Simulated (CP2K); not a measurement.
CP2K 2026.2, DFT, PBE, Gaussian and plane waves, DZVP-MOLOPT bases, GTH-PBE potentials: diamond-structure Si, atoms displaced (Si64), 64 atoms. Basis and mesh were picked for this test and aren't claimed converged.

```text
&GLOBAL
  PROJECT run
  RUN_TYPE ENERGY_FORCE
  PRINT_LEVEL LOW
  &TIMINGS
    THRESHOLD 0.005
  &END TIMINGS
  FFTW_PLAN_TYPE PATIENT
&END GLOBAL
&FORCE_EVAL
  METHOD Quickstep
  &DFT
    BASIS_SET_FILE_NAME BASIS_MOLOPT
    POTENTIAL_FILE_NAME GTH_POTENTIALS
    &QS
      METHOD GPW
      EPS_DEFAULT 1.0E-12
    &END QS
    &MGRID
      CUTOFF 280
      REL_CUTOFF 50
    &END MGRID
    &XC
      &XC_FUNCTIONAL PBE
      &END XC_FUNCTIONAL
    &END XC
    &SCF
      SCF_GUESS ATOMIC
      EPS_SCF 1.0E-6
      MAX_SCF 25
      &OT
        MINIMIZER DIIS
        PRECONDITIONER FULL_SINGLE_INVERSE
      &END OT
      &OUTER_SCF
        MAX_SCF 12
        EPS_SCF 1.0E-6
      &END OUTER_SCF
    &END SCF
  &END DFT
  &SUBSYS
    &CELL
      A 10.86200000 0.00000000 0.00000000
      B 0.00000000 10.86200000 0.00000000
      C 0.00000000 0.00000000 10.86200000
    &END CELL
    &COORD
      SCALED
      Si 0.00138900 0.99637500 0.00003900
      Si 0.12930300 0.12369000 0.12989900
      Si 0.99792900 0.24770100 0.25118500
      Si 0.12500800 0.37514700 0.37695000
... (57 lines of coordinates left out) ...
      Si 0.87035900 0.62843300 0.87808100
      Si 0.74726900 0.75314400 0.49751000
      Si 0.87403600 0.87650800 0.62673100
    &END COORD
    &KIND Si
      ELEMENT Si
      BASIS_SET DZVP-MOLOPT-SR-GTH-q4
      POTENTIAL GTH-PBE-q4
    &END KIND
  &END SUBSYS
  &PRINT
    &FORCES ON
      NDIGITS 10
    &END FORCES
  &END PRINT
&END FORCE_EVAL
```

```bash
OMP_NUM_THREADS=1 mpirun -np 32 cp2k.psmp -i run.inp
```

The program reports basis functions: 832.

Machine: one whole node, AMD EPYC (Zen 5), 96 cores on 1 socket, no SMT, 12 L3 cache groups.

On 32 ranks this takes 11 s. Each time is the median wall time of two to five repeats, run one at a time on the otherwise empty machine; start-up is included. Unless noted, each process is bound to its own block of adjacent cores. Build: conda-forge: MPICH, OpenMP, OpenBLAS, FFTW, ScaLAPACK, ELPA, COSMA, DBCSR on BLAS. Other compilers and libraries give other times. Scratch files lie in a memory file system.

**Question.** Make this run faster without changing its result beyond 1.0 meV/atom in energy, 10 meV/Å in forces (largest component). Keep to 32 cores.

**Answer.** This is not unique; one that fits is going from GLOBAL/FFTW_PLAN_TYPE = PATIENT, GLOBAL/EXTENDED_FFT_LENGTHS = F (default) to GLOBAL/FFTW_PLAN_TYPE = ESTIMATE (default), GLOBAL/EXTENDED_FFT_LENGTHS = T, the fastest of the measured ones that keep the result.

```diff
-  FFTW_PLAN_TYPE PATIENT
+  EXTENDED_FFT_LENGTHS T
```

Time: 11 s to 7.1 s (1.5× as fast). The largest move is in FFTs and plane-wave array work (fft*, pw_*): 3.2 s to 0.62 s. These two results differ by: energy under 0.001 meV/atom, forces (largest component) 0.0048 meV/Å. Others tried: GLOBAL/EXTENDED_FFT_LENGTHS = F (default), GLOBAL/FFTW_PLAN_TYPE = ESTIMATE (default) (8.3 s); GLOBAL/EXTENDED_FFT_LENGTHS = F (default), GLOBAL/PREFERRED_FFT_LIBRARY = FFTSG, GLOBAL/FFTW_PLAN_TYPE = ESTIMATE (default) (8.4 s).
